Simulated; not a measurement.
Checking a run of the unnamed code on Sc2CuO4 (I-4, 7 atoms in the cell). The aim is a self-consistent single point with DFT, revPBE, plane waves, default PAW files made with PBE.

Cell that was meant: a = 5.3771 Å, b = 5.3771 Å, c = 5.3771 Å, α = 129.24°, β = 129.24°, γ = 74.62°.

Part of the input:

Input for the unnamed code:
```yaml
    - { symbol: O, position: [0.120000, 0.130000, 0.510000] }
    - { symbol: O, position: [0.620000, 0.610000, 0.490000] }
basis:
  ecutwfc: 9.2 Ry
kpoints:
  mp_grid: { grid: [8, 8, 8] }
hamiltonian:
```

Output (repeated stretches shortened):

```
   [... lines left out ...]
PAW frozen core: O, regenerated for the run's functional, and the local potential with it
Initial density: superposition of atomic densities (neutral atoms: chi_scale 0, normalization atom), corrected by the library's trained network
Initial wavefunctions: pseudopotential atomic-orbital guess
Eigensolver: davidson
Functional: x = revpbe(κ = 1.245, μ = 0.2195149727645171), c = pbe(β = 0.06672455060314922)
SCF iter   1: F=—  HF=-12900.740365 eV  |F-HF|=—  |Δ(HF+E_count)|=         —  Δρ=6.91e-1  dr2=2.22e2  ethr=1.77e-3  ⟨swp⟩=4.4  Hψ=10816  notcnv=0
all-band conjugate gradients solve this SCF's bands
preconditioner: auto → LDOS
SCF iter   2: F=—  HF=-12802.907090 eV  |F-HF|=—  |Δ(HF+E_count)|=    9.78e1  S|Δr|=    0.00e0  Δρ=2.69e-1  dr2=4.42e1  ethr=1.77e-3  ⟨swp⟩=5.9  Hψ=9593  notcnv=0  defer=142
   [... lines left out ...]
SCF iter   8: F=—  HF=-12782.866811 eV  |F-HF|=—  |Δ(HF+E_count)|=   2.16e-3  S|Δr|=    0.00e0  Δρ=3.95e-5  dr2=1.34e-6  ethr=3.13e-8  ⟨swp⟩=2.0  Hψ=5669  notcnv=0  defer=170
SCF iter   9: F=—  HF=-12782.866811 eV  |F-HF|=—  |Δ(HF+E_count)|=   1.75e-7  S|Δr|=    0.00e0  Δρ=1.19e-5  dr2=1.70e-7  ethr=1.54e-10  ⟨swp⟩=11.0  Hψ=13089  notcnv=0
SCF iter  10: F=-12782.866811 eV  HF=-12782.866811 eV  |F-HF|=3.11e-10  |Δ(HF+E_count)|=   8.67e-9  S|Δr|=    0.00e0  Δρ=1.56e-6  dr2=1.84e-9  ethr=1.54e-10  ⟨swp⟩=3.7  Hψ=7809  notcnv=0
SCF 1 converged in 10 iterations: F = -12782.866811 eV  dr2 = 1.84e-9
Stability not checked (fill_not_monotonic)
Free energy (F): -12782.866811 eV
Internal energy: -12782.904023 eV  (E = F + TS)
E sigma→0 (E₀):  -12782.879215 eV
Entropy (-TS):   0.037212 eV (5.316 meV/atom)
Fermi energy:    8.025184 eV
--- Forces (eV/Å), atoms counted from 1 ---
  atom   1  Sc    -0.00000000    -0.00000000     0.00000000
  atom   2  Sc    -0.00000000     0.00000000     0.00000000
  atom   3  Cu    -0.00000000    -0.00000000     0.00000000
   [... lines left out ...]
  atom   7  O      1.33571677     4.39381540     1.09758272
--- Stress (GPa, compression-positive) ---
       15.009746       0.000000      -0.000000
       -0.000000      15.009746      -0.000000
       -0.000000      -0.000000      18.819016
  P = ⅓ Tr σ = 16.2795 GPa (162.795 kbar)
  The stress holds the Pulay correction. Without it, at fixed plane waves, as pw.x and ABINIT print it: P = -1744.5110 GPa
```

Question: Is this run sound? If not, what is wrong?

Answer: The run is not sound. The fault is a basis or grid far too coarse for these potentials. The error of an incomplete plane-wave basis or grid does not cancel at such settings. To fix it, restore the cutoff that the potentials need and check convergence. The run converged in 10 iterations without an error; against the sound input the free energy goes up by 57.7 eV/atom, the pressure goes from 13.61 to 16.28 GPa and the largest force goes from 0.876 to 4.722 eV/Å. At a fixed set of plane waves, without the program's Pulay estimate, the pressure is -1744.51 GPa against 13.11 GPa.

The sound input it was made from differs as follows (other fixes are possible):
```diff
-  ecutwfc: 9.2 Ry
+  ecutwfc: 30.9 Ry
```

With that input, the run converged in 10 iterations: free energy E − TS (on the zero of these files) -13186.7819 eV; Fermi level (on the code's own zero) 7.52 eV; pressure 13.61 GPa; largest force (vector length) 0.876 eV/Å (DFT, revPBE, plane waves, default PAW files made with PBE).

On the sound input: the starting cell was generated: these elements placed on a structure prototype, without a prior relaxation; it need not be a known phase or ordering of this composition. Spin polarisation is off; with an odd number of electrons in the cell that forces a metal, and a magnetic state may lie lower. With a pressure of about 14 GPa the cell is away from its equilibrium volume at this level. The unnamed code's pressure includes its estimate of the finite-basis (Pulay) stress. Without the estimate this run gives 13.11 GPa.
